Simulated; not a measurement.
Space group P4/nmm, origin choice 1 (No. 129); a = 3.785 Å, b = 3.785 Å, c = 5.943 Å, α = 90.00°, β = 90.00°, γ = 90.00°

```json
[
 {"atom": "Rh", "site": "2a", "symmetry": "-4m2", "x": "0.0000", "y": "0.0000", "z": "0.0000"},
 {"atom": "Rh", "site": "2c", "symmetry": "4mm", "x": "0.5000", "y": "0.0000", "z": "0.3627"},
 {"atom": "Si", "site": "2c", "symmetry": "4mm", "x": "0.0000", "y": "0.5000", "z": "0.2528"}
]
```

Task: Do the factor-group analysis of the Γ-point phonons.

Result: Point group 4/mmm, 6 atoms in the primitive cell, 18 modes. Γ = 2A1g + B1g + 3Eg + 3A2u + 3Eu. Acoustic: A2u + Eu. IR active: 2A2u + 2Eu. Raman active: 2A1g + B1g + 3Eg. Silent: none. (Labels as in phonopy's character tables, standard setting.)

Task: State what symmetry allows for the dielectric, piezoelectric and elastic tensors.

Result: 
```
Property                                                                               Result
------------------------  -------------------------------------------------------------------
Point group                                                                             4/mmm
Centre of inversion                                                                       yes
Chiral (Sohncke) group                                                                     no
Spontaneous polarisation                                                            forbidden
Dielectric tensor                                       2 independent; non-zero ε11, ε22, ε33
Piezoelectric tensor                                                                 all zero
Elastic tensor            6 independent; non-zero C11, C12, C13, C22, C23, C33, C44, C55, C66
```

(Cartesian frame: a along x, b in the xy plane; Voigt indices.)

Cell and atoms are relaxed ones (PBE, not spin-polarised, no dispersion term). This is a model phase: the elements were set into a structure type, and it need not exist. (spglib and pymatgen; tolerance 0.01 Å.)
